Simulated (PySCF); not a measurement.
Job for PySCF: R-MP2/6-31G* on C4H6 (SMILES C=C=CC).

```python
from pyscf import gto, scf, dft, mp
from pyscf.data.elements import chemcore

mol = gto.M(
    atom='''
    C     2.07257055   -0.07730930    0.23092958
    C     0.82198336    0.26600463    0.12065020
    C    -0.43041992    0.60170626    0.00761309
    C    -1.52861410   -0.31669501   -0.45511318
    H     2.76568257    0.03649336   -0.59549932
    H     2.46766498   -0.48726854    1.15405386
    H    -0.71342260    1.61983389    0.26443391
    H    -2.29964601   -0.41548857    0.31347159
    H    -2.01407844    0.08119046   -1.35010629
    H    -1.14172037   -1.30846717   -0.68481636
    ''',
    basis='6-31g*',
    cart=True,
    charge=0, spin=0, verbose=3, max_memory=1800)
mf = scf.RHF(mol)
mf.conv_tol = 1e-8
mf.max_cycle = 100
mf.kernel()
if not mf.converged:
    mf = mf.newton().run(mf.mo_coeff, mf.mo_occ)
pt = mp.MP2(mf, frozen=chemcore(mol)).run()
```

Problem. What total energy does the run end on?

Solution. -155.4032 hartree.
